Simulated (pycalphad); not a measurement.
## Effect of Mg content in Al-Li-Mg

CALPHAD calculation (pycalphad, COST 507 light-alloy database (1999)), 1 atm. The data set is of 1999 and partly superseded. Amounts are mole fractions of atoms. Kinetics are ignored, which matters at the lower temperatures.

```tsv
alloy	liquidus (K)	first solid	solidus (K)	phases at 360 K
Al-0.45Li-0.22Mg (at.%)	[?]	fcc	[?]	fcc 1.00
Al-0.45Li-0.44Mg (at.%)	932	fcc	927	fcc 1.00
Al-0.45Li-0.66Mg (at.%)	931	fcc	924	fcc 1.00
Al-0.45Li-0.88Mg (at.%)	930	fcc	921	fcc 1.00
Al-0.45Li-1.32Mg (at.%)	928	fcc	915	fcc 1.00, ALMG_BETA under 0.01
Al-0.45Li-1.76Mg (at.%)	926	fcc	908	fcc 0.99, ALMG_BETA 0.01
```

Some entries are withheld; supply them.


- Al-0.45Li-0.22Mg (at.%), liquidus (K): 933
- Al-0.45Li-0.22Mg (at.%), solidus (K): 931

Database names, with the compositions (at.%) that they take in these runs: ALMG_BETA: Al 61 Mg 39.
